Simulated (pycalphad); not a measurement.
Computed with pycalphad from the COST 507 light-alloy database (1999), at 1 atm. The database dates from 1999; later assessments differ in places, in temperatures and in the compounds included. Kinetics are ignored, which matters at the lower temperatures.

### Question
How does the equilibrium phase assembly of Al-70.9Ce (at.%) change on cooling from 1477 °C to 227 °C?

### Answer
```json
[
 {"T (°C)": "669.1", "phases above": "LIQUID", "phases below": "AL_CEND + LIQUID"},
 {"T (°C)": "668.0", "phases above": "AL_CEND + LIQUID", "phases below": "AL_CEND + AL_CEND3H"},
 {"T (°C)": "249.9", "phases above": "AL_CEND + AL_CEND3H", "phases below": "AL_CEND + AL_CEND3L"}
]
```
Changes were sought between steps of 25 K, so a narrower field can be missed.

Database names, with the compositions (at.%) that they take in these runs: AL_CEND3H: Ce 75 Al 25; AL_CEND: Al 50 Ce 50; AL_CEND3L: Ce 75 Al 25.
